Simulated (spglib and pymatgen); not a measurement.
```yaml
crystal:
  lattice:
    - [4.14447, 2.39281, 4.03682]
    - [-4.14447, 2.39281, 4.03682]
    - [0.00000, -4.78562, 4.03682]
  atoms:
    - { symbol: Sm, position: [0.65560, 0.65560, 0.65560] }
    - { symbol: Y, position: [0.34350, 0.34350, 0.34350] }
    - { symbol: Co, position: [0.65695, 0.65695, 0.15250] }
    - { symbol: Co, position: [0.15250, 0.65695, 0.65695] }
    - { symbol: Co, position: [0.65695, 0.15250, 0.65695] }
    - { symbol: Co, position: [0.34160, 0.34160, 0.84710] }
    - { symbol: Co, position: [0.84710, 0.34160, 0.34160] }
    - { symbol: Co, position: [0.34160, 0.84710, 0.34160] }
    - { symbol: Co, position: [0.71150, 0.28860, 0.00070] }
    - { symbol: Co, position: [0.00070, 0.71150, 0.28860] }
    - { symbol: Co, position: [0.28860, 0.00070, 0.71150] }
    - { symbol: Co, position: [0.00070, 0.28860, 0.71150] }
    - { symbol: Co, position: [0.28860, 0.71150, 0.00070] }
    - { symbol: Co, position: [0.71150, 0.00070, 0.28860] }
    - { symbol: Co, position: [0.00085, 0.00085, 0.50050] }
    - { symbol: Co, position: [0.50050, 0.00085, 0.00085] }
    - { symbol: Co, position: [0.00085, 0.50050, 0.00085] }
    - { symbol: Co, position: [0.09470, 0.09470, 0.09470] }
    - { symbol: Co, position: [0.90610, 0.90610, 0.90610] }
```

Task: Give the reciprocal lattice vectors (with 2π) and the volume of the Brillouin zone.

Result: rows in 1/Å:
```
 0.7580   0.4376   0.5188
-0.7580   0.4376   0.5188
 0.0000  -0.8753   0.5188
```

Zone volume 1.033 Å⁻³.

Task: How many irreducible k-points remain of a Γ-centred 6×6×6 mesh, with time reversal?

Result: 32 of 216.

Task: Which high-symmetry points and path would a band plot use?

Result: This is not unique; one that fits is the path of Hinuma et al. (seekpath, lattice type hR1): Γ–T, T–H_2, H_0–L, L–Γ, Γ–S_0, S_2–F, F–Γ.

```
point      k1       k2      k3
-----  ------  -------  ------
Γ      0.0000   0.0000  0.0000
T      0.5000   0.5000  0.5000
H_2    0.5991   0.4009  0.5000
H_0    0.5000  -0.4009  0.4009
L      0.5000   0.0000  0.0000
S_0    0.4504  -0.4504  0.0000
S_2    0.5496   0.0000  0.4504
F      0.5000   0.0000  0.5000
```

The structure is the DFT-relaxed one (GGA, GGA+U or r2SCAN) of Materials Project entry mp-1219047. By spglib and pymatgen, symprec 0.01 Å.
